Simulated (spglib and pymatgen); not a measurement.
An unreduced description of a crystal follows.

```
Tb(SiAg)2
1.0
   -4.10529     4.37944    -1.12355
    5.17312    -8.97325    -2.75613
   -8.75867     7.26810     1.57774
Ag Si Tb
2 2 1
Direct
  0.40357   0.60409   0.82864
  0.40357   0.10409   0.82864
  0.40357   0.46056   0.32864
  0.40357   0.24762   0.32864
  0.40357   0.85409   0.32864
```

Task: Reduce this cell to its standard setting and name the space group.

Result: Tetragonal, point group 4/mmm, Pearson symbol tI10; the primitive cell holds 5 atoms. Sites, in one of the equivalent choices of origin:

Space group I4/mmm (No. 139); a = b = 4.1415 Å, c = 10.7180 Å, α = β = γ = 90.00°

```
atom  site  symmetry       x       y       z
----  ----  --------  ------  ------  ------
Tb      2a     4/mmm  0.0000  0.0000  0.0000
Si      4e       4mm  0.0000  0.0000  0.3935
Ag      4d      -4m2  0.0000  0.5000  0.2500
```

Coordinates from mp-4614 of the Materials Project (computed, not measured). Analysis: spglib and pymatgen, 0.01 Å.
